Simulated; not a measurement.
**The stack of H-CC-H chair under graphene, shifted by two thirds of the diagonal between two gates**

Aim: charge, voltage and capacitance of the stack of H-CC-H chair under graphene, shifted by two thirds of the diagonal in a field-effect set-up.

Program: an electronic-structure code. Level of theory: plane-wave DFT, PBE-D3(BJ), built-in PAW, in the first sound run; inputs show where later runs differ. Results are calculated unless marked as measured.

Most raw output is cut from this account.

## Step 1: Set-up

The cell holds 6 atoms: 2 H and 4 C. Its edges and angles: a = 2.487 Å, b = 2.487 Å, c = 23.472 Å, α = 90.0°, β = 90.0°, γ = 120.0°. Regions: layer 1: H-CC-H chair, 4 atoms (2 H and 2 C); layer 2: graphene, 2 atoms (2 C). Vacuum lies along c.

## Step 2: Relaxation

The starting cell is a guess, so the in-plane lattice and the atoms are relaxed first, with the slab cut off from its images along the normal. The program lengthens the vector along the normal by itself, so c and the volume that it reports differ from the typed ones.

File input.yaml:

```yaml
crystal:
  lattice:
    - [2.4875, 0.0, 0.0]
    - [-1.24375, 2.1542381919, 0.0]
    - [0.0, 0.0, 23.4716666667]
  atoms:
    - { symbol: H, position: [0.6666666667, 0.3333333333, 0.3834410282] }
    - { symbol: C, position: [0.6666666667, 0.3333333333, 0.429027906] }
    - { symbol: C, position: [0.3333333333, 0.6666666667, 0.4506142157] }
    - { symbol: H, position: [0.3333333333, 0.6666666667, 0.4962010935] }
    - { symbol: C, position: [0.3333333333, 0.6666666667, 0.6165589718] }
    - { symbol: C, position: [0.0, 0.0, 0.6165589718] }
  periodic: [true, true, false]
kpoints:
  mp_grid: { grid: [18, 18, 1] }
hamiltonian:
  xc: pbe
  dispersion: d3bj
scf:
  occupations: { method: fermi_dirac, width: 0.05 }
  convergence: { dr2_threshold: 1.0e-09 }
relax:
  f_tol: 0.004
  max_steps: 90
  cell: {}
output:
  write_potential: true
  write_density: true
  volumetric_format: npy
```

Started as:

```sh
dft run input.yaml --threads 4 --pin off --max-ram 6144MiB --backend cpu --events-out ev --progress --plain --runs-dir out
```

It took 14 s on 4 threads of Arm Neoverse V2, shared host; peak memory 0.47 GiB.

The steps of the relaxation:

| step | energy less that of the first step (eV) | largest force component (eV/Å) | volume (Å³) |
| --- | --- | --- | --- |
| 1 | 0.0000 | 2.2625 | 186.18 |
| 2 | -0.0558 | 0.6716 | 187.25 |
| 3 | -0.0642 | 0.0829 | 186.99 |
| 4 | -0.0644 | 0.0133 | 186.92 |
| 5 | -0.0644 | 0.0034 | 186.92 |
| 6* | -0.0651 | 0.0038 | 186.92 |

Relaxation steps marked * repeat the geometry before them on a plane-wave basis chosen anew for their cell, so energy and pressure can jump there.

The run keeps the 6 symmetry operations that it works with, so distortions that break them were not tested.

```
cell as run  before  after  change
      a (Å)   2.487  2.492  +0.2 %
      b (Å)   2.487  2.492  +0.2 %
```

The atoms that moved most (Å, along periodic axes as changes of fractional coordinates times the final cell, across vacuum about the mean position):

```csv
atom,dx,dy,dz,length
C3,0.000,0.000,-0.028,0.028
H1,0.000,0.000,-0.024,0.024
C2,0.000,0.000,0.015,0.015
C6,0.000,0.000,0.013,0.013
C5,0.000,0.000,0.013,0.013
H4,0.000,0.000,0.010,0.010
```

Final coordinates:

```xyz
6
Lattice="2.4924 0.0000 0.0000 -1.2462 2.1585 0.0000 0.0000 0.0000 34.7433" Properties=species:S:1:pos:R:3
H     1.2462    0.7195    8.9764
C     1.2462    0.7195   10.0854
C     0.0000    1.4390   10.5491
H     0.0000    1.4390   11.6567
C     0.0000    1.4390   14.4844
C     0.0000    0.0000   14.4846
```

Numbers from this step:

- energy at zero smearing: -1036.3911 eV

The lattice constant a goes from 2.487 to 2.492 Å.

## Step 3: Gated layer, added electrons 0

The slab is cut off from its images along the normal. A charged sheet stands for each gate, the layer takes the opposite charge, and a barrier ahead of the sheet keeps electrons from leaking to it. The uncharged case sets the zero; a dense mesh is needed because few carriers fill a small part of the zone.

The cell differs from the one that the last finished run ended in (c 34.743 → 41.008 Å).

File input.yaml:

```yaml
crystal:
  lattice:
    - [2.4924301708, 0.0, 0.0]
    - [-1.2462150854, 2.1585078451, 0.0]
    - [0.0, 0.0, 41.0082548401]
  atoms:
    - { symbol: H, position: [0.6666666667, 0.3333333333, 0.4328396824] }
    - { symbol: C, position: [0.6666666667, 0.3333333333, 0.4598825567] }
    - { symbol: C, position: [0.3333333333, 0.6666666667, 0.4711905868] }
    - { symbol: H, position: [0.3333333333, 0.6666666667, 0.4982008348] }
    - { symbol: C, position: [0.3333333333, 0.6666666667, 0.5671550904] }
    - { symbol: C, position: [0.0, 0.0, 0.5671603176] }
  periodic: [true, true, false]
  symmetry: { detect: true }
kpoints:
  mp_grid: { grid: [84, 84, 1] }
  band_path:
    path: [[0, 0, 0], [0.5, 0, 0], [0.33333333, 0.33333333, 0], [0, 0, 0]]
    npoints: 16
hamiltonian:
  xc: pbe
  dispersion: d3bj
scf:
  occupations: { method: fermi_dirac, width: 0.05 }
  convergence: { dr2_threshold: 1.0e-10 }
output:
  forces: true
  eigenvalues: true
  dos: { projected: true, e_range: [-3, 3], de: 0.01 }
  write_potential: true
  write_density: true
  volumetric_format: npy
  elf: true
external_charges:
  - { charge: 0, barrier: 10, axis: 3, height: 27.758, sigma: 0.25 }
  - { charge: 0, barrier: 10, axis: 3, height: 13.25, sigma: 0.25 }
```

Elapsed: 74 s, on 4 threads; peak memory 2.1 GiB; 4.9 min of CPU time.

Numbers from this step:

| Item | Value |
| --- | --- |
| energy at zero smearing | -1036.3928 eV |
| potential beyond the upper barrier and gate, less the barrier, from the Fermi level | 4.275 eV |

Running mean over a fixed 2.7 Å (it still follows the layers) of the planar mean; beyond a gate it holds the 10 eV model barrier. The electron's electrostatic potential energy less the Fermi level by z:

z (Å), electron's electrostatic potential energy less the Fermi level (eV) and a bar from the least value:
```
        4       14.4 ##############################
        5       14.4 ##############################
        6       14.4 ##############################
        7       14.4 ##############################
        8       14.4 ##############################
        9       14.4 ##############################
       10       14.4 ##############################
       11       14.4 ##############################
       12       13.8 #############################
       13       10.3 ########################
       14        6.6 ###################
       15        4.4 ################
       16        4.2 ################
       17        2.6 ##############
       18       -4.6 ####
       19       -7.5 
       20       -5.9 ##
       21        1.5 ############
       22       -3.2 ######
       23       -7.6 
       24       -6.9 #
       25        2.1 #############
       26        4.2 ################
       27        6.5 ###################
       28       10.2 ########################
       29       13.7 #############################
       30       14.3 ##############################
       31       14.3 ##############################
       32       14.3 ##############################
       33       14.3 ##############################
       34       14.3 ##############################
       35       14.3 ##############################
       36       14.3 ##############################
       37       14.3 ##############################
```

The density of states has structure finer than the step of the table below, so its rows give means over 0.2 eV, whole bins alone (the curve runs from -3 to 1.99 eV). Peaks (eV: height): -2.86: 4.97, 1.56: 1.26.

Table of density of states by energy, zero at the Fermi level; means over each step:

```csv
energy (eV),density of states (states/eV a cell)
-2.8,3.27
-2.6,2.10
-2.4,1.21
-2.2,0.867
-2.0,0.691
-1.8,0.590
-1.6,0.518
-1.4,0.459
-1.2,0.408
-1.0,0.363
-0.8,0.323
-0.6,0.284
-0.4,0.249
-0.2,0.192
0.0,0.00894
0.2,0.0357
0.4,0.0615
0.6,0.0913
0.8,0.126
1.0,0.170
1.2,0.236
1.4,0.377
1.6,0.696
1.8,0.450
```

Projected DOS per atom over height of the atomic layer and energy from the Fermi level. Layers: H C C H C2 from below.

Ten even steps from '_' (0.00 states/eV) to '@' (0.83 states/eV), each cell a mean:
```
________::
________--
________::
________..
__________
__________
__________
__________
__________
__________
__....____
__....____
__....____
__....____
__....____
__....__..
__....__..
__::::__..
__::::__::
__----__--
==####==::
**@@@@**::
```
Columns: height of the atomic layer (Å) from 17.8 to 23.3 (not evenly spaced); rows upwards: energy from the Fermi level (eV) from -2.98 to 1.97.

The electronic bands at the labelled points (eV, zero at the Fermi level):

```csv
point,band 6,band 7,band 8,band 9,band 10,band 11,band 12,band 13
Γ,-3.13,-3.13,-0.12,-0.12,3.29,4.04,5.63,7.63
halfway,-5.09,-5.06,-2.77,-2.11,5.13,5.55,6.60,7.07
M,-6.10,-3.57,-3.45,-2.36,1.56,6.98,7.41,8.16
halfway,-6.12,-5.04,-3.66,-1.79,1.33,7.74,9.31,9.50
K,-7.80,-4.41,-4.37,-0.09,-0.09,7.81,9.59,10.00
halfway,-5.38,-5.27,-3.79,-2.57,5.72,5.99,6.09,7.22
Γ,-3.13,-3.13,-0.12,-0.12,3.29,4.04,5.63,7.63
```

ELF in the ca plane at fractional y = 0.667, with atoms of C and H within 0.2 Å of it. It is the smooth field of the valence electrons, not physical close to the nuclei.

Ten even steps from '0' (0.00) to '9' (1.00), each cell a mean:
```
00000000000000000036764565200000135555310000
00000000000000000136764565210000135555310000
00000000000000000013433676445400146776420000
00000000000000000000112675689830256667531000
00000000000000000000002531799940255225631000
00000000000000000000002531799940255225631000
00000000000000000000012675689830257667531000
00000000000000000012333687456410146776420000
```
Columns run along c (16.0 Å, from fractional 0.25 to 0.64 of the cell), rows up along a (2.5 Å). Atoms in or near the plane, at fractional coordinates: C at (0.47, 0.33), H at (0.50, 0.33), C at (0.57, 0.33).

Electrostatic potential energy in the ca plane at fractional y = 0.667, with atoms of C and H within 0.2 Å of it. With pseudopotentials it is smooth inside the atoms' cores, unlike the true potential.

Values in eV, 5 rows by 16 columns, each cell a mean:
```
 10  10  10   2   0   0   0  -2 -10  -5  -1  -1  -7 -10  -1   0
 10  10  10   2   0   0   0  -1  -9  -9  -2  -1  -8 -11  -1   0
 10  10  10   2   0   0   0  -1 -18 -35 -16  -1 -22 -32  -1   0
 10  10  10   2   0   0   0   0 -20 -40 -23  -1 -26 -35  -1   0
 10  10  10   2   0   0   0  -1  -9 -15  -3  -1 -11 -16  -1   0
```
Columns run along c (16.0 Å, from fractional 0.25 to 0.64 of the cell; values clipped at the 3rd and 97th percentile), rows up along a (2.5 Å). Atoms in or near the plane, at fractional coordinates: C at (0.47, 0.33), H at (0.50, 0.33), C at (0.57, 0.33).

Valence density in the ca plane at fractional y = 0.667, with atoms of C and H within 0.2 Å of it. It is the smooth field of the valence electrons, not physical close to the nuclei.

Values in e/Å³, 5 rows by 16 columns, each cell a mean:
```
0.0 0.0 0.0 0.0 0.0 0.0 0.0 0.2 0.6 0.4 0.1 0.0 0.4 0.6 0.1 0.0
0.0 0.0 0.0 0.0 0.0 0.0 0.0 0.1 0.7 0.6 0.1 0.0 0.5 0.7 0.1 0.0
0.0 0.0 0.0 0.0 0.0 0.0 0.0 0.1 0.8 1.5 0.7 0.1 0.8 1.2 0.1 0.0
0.0 0.0 0.0 0.0 0.0 0.0 0.0 0.1 0.8 1.6 0.9 0.1 0.9 1.2 0.1 0.0
0.0 0.0 0.0 0.0 0.0 0.0 0.0 0.1 0.7 0.8 0.2 0.0 0.6 0.9 0.1 0.0
```
Columns run along c (16.0 Å, from fractional 0.25 to 0.64 of the cell), rows up along a (2.5 Å). Atoms in or near the plane, at fractional coordinates: C at (0.47, 0.33), H at (0.50, 0.33), C at (0.57, 0.33).

There is no gap.

## Step 4: Gated layer, added electrons 0.5×10¹³ per cm²

input.yaml: that of step 3 with these lines changed.

```diff
@@ -14,2 +14,3 @@
   symmetry: { detect: true }
+total_charge: -0.00269
 kpoints:
@@ -28,3 +29,2 @@
   eigenvalues: true
-  dos: { projected: true, e_range: [-3, 3], de: 0.01 }
   write_potential: true
@@ -32,5 +32,6 @@
   volumetric_format: npy
-  elf: true
 external_charges:
   - { charge: 0, barrier: 10, axis: 3, height: 27.758, sigma: 0.25 }
+  - { charge: 0.001345, axis: 3, height: 29.258, sigma: 0.5 }
   - { charge: 0, barrier: 10, axis: 3, height: 13.25, sigma: 0.25 }
+  - { charge: 0.001345, axis: 3, height: 11.75, sigma: 0.5 }
```

Wall time 85 s (4 threads); peak memory 2.1 GiB.

This step gave:

```
energy at zero smearing                                                             : -1036.4040 eV
potential beyond the upper barrier and gate, less the barrier, from the Fermi level : 3.948 eV
```

Electronic bands along the path, in eV, zero at the Fermi level:

```csv
point,band 6,band 7,band 8,band 9,band 10,band 11,band 12,band 13
Γ,-3.24,-3.24,-0.25,-0.25,3.12,3.86,5.45,7.42
halfway,-5.19,-5.19,-2.90,-2.24,4.96,5.39,6.46,6.95
M,-6.23,-3.71,-3.58,-2.46,1.45,6.87,7.28,8.03
halfway,-6.25,-5.17,-3.80,-1.89,1.22,7.61,9.18,9.39
K,-7.93,-4.54,-4.51,-0.19,-0.19,7.67,9.46,9.87
halfway,-5.51,-5.38,-3.92,-2.70,5.54,5.85,5.99,7.07
Γ,-3.24,-3.24,-0.25,-0.25,3.12,3.86,5.45,7.42
```

Against the uncharged case this takes +0.36 V.

## Step 5: Gated layer, added electrons -0.5×10¹³ per cm²

input.yaml: that of step 4 with these lines changed.

```diff
@@ -14,3 +14,3 @@
   symmetry: { detect: true }
-total_charge: -0.00269
+total_charge: 0.00269
 kpoints:
@@ -34,4 +34,4 @@
   - { charge: 0, barrier: 10, axis: 3, height: 27.758, sigma: 0.25 }
-  - { charge: 0.001345, axis: 3, height: 29.258, sigma: 0.5 }
+  - { charge: -0.001345, axis: 3, height: 29.258, sigma: 0.5 }
   - { charge: 0, barrier: 10, axis: 3, height: 13.25, sigma: 0.25 }
-  - { charge: 0.001345, axis: 3, height: 11.75, sigma: 0.5 }
+  - { charge: -0.001345, axis: 3, height: 11.75, sigma: 0.5 }
```

Elapsed: 84 s, on 4 threads; peak memory 2.1 GiB; 5.6 min of CPU time.

Against the uncharged case this takes -0.32 V.

## Step 6: Gated layer, added electrons 2×10¹³ per cm²

input.yaml: that of step 5 with these lines changed.

```diff
@@ -14,3 +14,3 @@
   symmetry: { detect: true }
-total_charge: 0.00269
+total_charge: -0.01076
 kpoints:
@@ -34,4 +34,4 @@
   - { charge: 0, barrier: 10, axis: 3, height: 27.758, sigma: 0.25 }
-  - { charge: -0.001345, axis: 3, height: 29.258, sigma: 0.5 }
+  - { charge: 0.00538, axis: 3, height: 29.258, sigma: 0.5 }
   - { charge: 0, barrier: 10, axis: 3, height: 13.25, sigma: 0.25 }
-  - { charge: -0.001345, axis: 3, height: 11.75, sigma: 0.5 }
+  - { charge: 0.00538, axis: 3, height: 11.75, sigma: 0.5 }
```

The job ended after 86 s (4 threads; peak memory 2.1 GiB; 5.7 min of CPU time).

The electronic bands at the labelled points (eV, zero at the Fermi level):

| point | band 6 | band 7 | band 8 | band 9 | band 10 | band 11 | band 12 | band 13 |
| --- | --- | --- | --- | --- | --- | --- | --- | --- |
| Γ | -3.44 | -3.44 | -0.65 | -0.65 | 2.62 | 3.41 | 4.97 | 6.82 |
| halfway | -5.59 | -5.39 | -3.30 | -2.65 | 4.43 | 5.01 | 6.10 | 6.71 |
| M | -6.63 | -4.10 | -3.98 | -2.68 | 1.23 | 6.66 | 6.87 | 7.63 |
| halfway | -6.65 | -5.57 | -4.20 | -2.11 | 1.01 | 7.21 | 8.77 | 9.17 |
| K | -8.33 | -4.93 | -4.92 | -0.41 | -0.41 | 7.27 | 9.11 | 9.49 |
| halfway | -5.90 | -5.61 | -4.32 | -3.10 | 4.99 | 5.50 | 5.78 | 6.68 |
| Γ | -3.44 | -3.44 | -0.65 | -0.65 | 2.62 | 3.41 | 4.97 | 6.82 |

Against the uncharged case this takes +1.38 V.

## Step 7: Gated layer, added electrons -2×10¹³ per cm²

input.yaml: that of step 6 with these lines changed.

```diff
@@ -14,3 +14,3 @@
   symmetry: { detect: true }
-total_charge: -0.01076
+total_charge: 0.01076
 kpoints:
@@ -34,4 +34,4 @@
   - { charge: 0, barrier: 10, axis: 3, height: 27.758, sigma: 0.25 }
-  - { charge: 0.00538, axis: 3, height: 29.258, sigma: 0.5 }
+  - { charge: -0.00538, axis: 3, height: 29.258, sigma: 0.5 }
   - { charge: 0, barrier: 10, axis: 3, height: 13.25, sigma: 0.25 }
-  - { charge: 0.00538, axis: 3, height: 11.75, sigma: 0.5 }
+  - { charge: -0.00538, axis: 3, height: 11.75, sigma: 0.5 }
```

Wall time 88 s (4 threads); peak memory 2.1 GiB; 5.8 min of CPU time.

Electronic bands along the path, in eV, zero at the Fermi level:

```
  point  band 6  band 7  band 8  band 9  band 10  band 11  band 12  band 13
      Γ   -2.87   -2.87    0.01    0.01     3.63     4.53     6.02     8.12
halfway   -4.93   -4.82   -2.60   -1.98     5.47     5.89     6.94     7.37
      M   -5.94   -3.41   -3.31   -2.09     1.83     7.24     7.61     8.30
halfway   -5.97   -4.90   -3.50   -1.52     1.60     7.93     9.53     9.76
      K   -7.66   -4.26   -4.21    0.18     0.18     7.98     9.81    10.20
halfway   -5.24   -5.01   -3.65   -2.40     6.06     6.29     6.36     7.63
      Γ   -2.87   -2.87    0.01    0.01     3.63     4.53     6.02     8.12
```

Against the uncharged case this takes -1.17 V.

## Step 8: Gated layer, added electrons 6×10¹³ per cm²

input.yaml: that of step 7 with these lines changed.

```diff
@@ -14,3 +14,3 @@
   symmetry: { detect: true }
-total_charge: 0.01076
+total_charge: -0.03228
 kpoints:
@@ -29,2 +29,3 @@
   eigenvalues: true
+  dos: { projected: true, e_range: [-3, 3], de: 0.01 }
   write_potential: true
@@ -32,6 +33,7 @@
   volumetric_format: npy
+  elf: true
 external_charges:
   - { charge: 0, barrier: 10, axis: 3, height: 27.758, sigma: 0.25 }
-  - { charge: -0.00538, axis: 3, height: 29.258, sigma: 0.5 }
+  - { charge: 0.01614, axis: 3, height: 29.258, sigma: 0.5 }
   - { charge: 0, barrier: 10, axis: 3, height: 13.25, sigma: 0.25 }
-  - { charge: -0.00538, axis: 3, height: 11.75, sigma: 0.5 }
+  - { charge: 0.01614, axis: 3, height: 11.75, sigma: 0.5 }
```

Run time: 91 s. Hardware: 4 threads; peak memory 2.1 GiB; 6 min of CPU time.

Running mean over a fixed 2.7 Å (it still follows the layers) of the planar mean; beyond a gate it holds the 10 eV model barrier. Table of electron's electrostatic potential energy less the Fermi level by z:

```
z (Å)  electron's electrostatic potential energy less the Fermi level (eV)
    4                                                                 10.0
    5                                                                 10.0
    6                                                                 10.0
    7                                                                 10.0
    8                                                                 10.0
    9                                                                 10.0
   10                                                                 10.0
   11                                                                 10.1
   12                                                                 9.71
   13                                                                 6.64
   14                                                                 3.47
   15                                                                 1.80
   16                                                                 2.09
   17                                                                0.881
   18                                                                -6.02
   19                                                                -8.89
   20                                                                -7.11
   21                                                                0.437
   22                                                                -4.03
   23                                                                -8.27
   24                                                                -7.55
   25                                                                 1.12
   26                                                                 2.75
   27                                                                 4.46
   28                                                                 7.63
   29                                                                 10.7
   30                                                                 11.1
   31                                                                 11.0
   32                                                                 11.0
   33                                                                 11.0
   34                                                                 11.0
   35                                                                 11.0
   36                                                                 11.0
   37                                                                 11.0
```

Against the uncharged case this takes +3.82 V.

(Continued in part 2 of 2.)

[Logs are printed without paths, hosts, clocks, repeated set-up lines and the standing remarks that a program may print on its own settings, such as how far it seeks lower states.]

[Hosts, paths, dates, database ids (printed as entryN), source tags and the programs' standing remarks are cut or masked in the printed files.]

[Maps of the electrostatic potential energy from the program leave out the sawtooth potential of an applied field or a dipole correction, so their vacuum need not be flat; planar profiles and work functions include it.]
